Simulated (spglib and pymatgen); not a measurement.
Space group Cmmm (No. 65); a = 6.667 Å, b = 9.468 Å, c = 3.370 Å, α = 90.00°, β = 90.00°, γ = 90.00°

```tsv
atom	site	symmetry	x	y	z
Ca	2b	mmm	0.0000	0.5000	0.0000
Cd	4f	..2/m	0.2500	0.2500	0.5000
Cd	2a	mmm	0.0000	0.0000	0.0000
O	4i	m2m	0.0000	0.2494	0.0000
O	4h	2mm	0.2485	0.5000	0.5000
```

**Question.** List all atoms of the conventional cell.

**Answer.** 16 atoms, in fractional coordinates:

| atom | x | y | z |
|---|---|---|---|
| Ca | 0.0000 | 0.5000 | 0.0000 |
| Ca | 0.5000 | 0.0000 | 0.0000 |
| Cd | 0.2500 | 0.2500 | 0.5000 |
| Cd | 0.2500 | 0.7500 | 0.5000 |
| Cd | 0.7500 | 0.2500 | 0.5000 |
| Cd | 0.7500 | 0.7500 | 0.5000 |
| Cd | 0.0000 | 0.0000 | 0.0000 |
| Cd | 0.5000 | 0.5000 | 0.0000 |
| O | 0.0000 | 0.2494 | 0.0000 |
| O | 0.0000 | 0.7506 | 0.0000 |
| O | 0.5000 | 0.2506 | 0.0000 |
| O | 0.5000 | 0.7494 | 0.0000 |
| O | 0.2485 | 0.5000 | 0.5000 |
| O | 0.2515 | 0.0000 | 0.5000 |
| O | 0.7485 | 0.0000 | 0.5000 |
| O | 0.7515 | 0.5000 | 0.5000 |

Structure: Materials Project mp-760403, relaxed with DFT. Worked out with spglib and pymatgen to 0.01 Å.
